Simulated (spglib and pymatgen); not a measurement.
**NaGdGeO4 structure problem**

Space group Pnma (No. 62); a = 11.6385 Å, b = 6.6033 Å, c = 5.3606 Å, α = 90.00°, β = 90.00°, γ = 90.00°

| atom | site | symmetry | x | y | z |
|---|---|---|---|---|---|
| Na | 4a | -1 | 0.0000 | 0.0000 | 0.0000 |
| Gd | 4c | .m. | 0.2217 | 0.7500 | 0.4979 |
| Ge | 4c | .m. | 0.0964 | 0.2500 | 0.5567 |
| O | 8d | 1 | 0.1722 | 0.0443 | 0.7080 |
| O | 4c | .m. | 0.0446 | 0.7500 | 0.3222 |
| O | 4c | .m. | 0.1094 | 0.2500 | 0.2316 |

With the formal charges Na +1, Gd +3, Ge +4, O -2, give the electrostatic site potentials and the Ewald energy per formula unit.

Ewald energy -236.03 eV per NaGdGeO4 (-22773 kJ/mol). Potentials: Na (4a) -13.28 V, Gd (4c) -29.53 V, Ge (4c) -43.61 V, O (8d) 24.56 V, O (4c at 0.045, 0.750, 0.322) 24.55 V, O (4c at 0.109, 0.250, 0.232) 24.20 V (zero of potential: the cell average). This is the point-charge term alone, without repulsion, polarisation or covalency.

Structure: Materials Project mp-18547, relaxed with DFT. (spglib and pymatgen; tolerance 0.01 Å.)
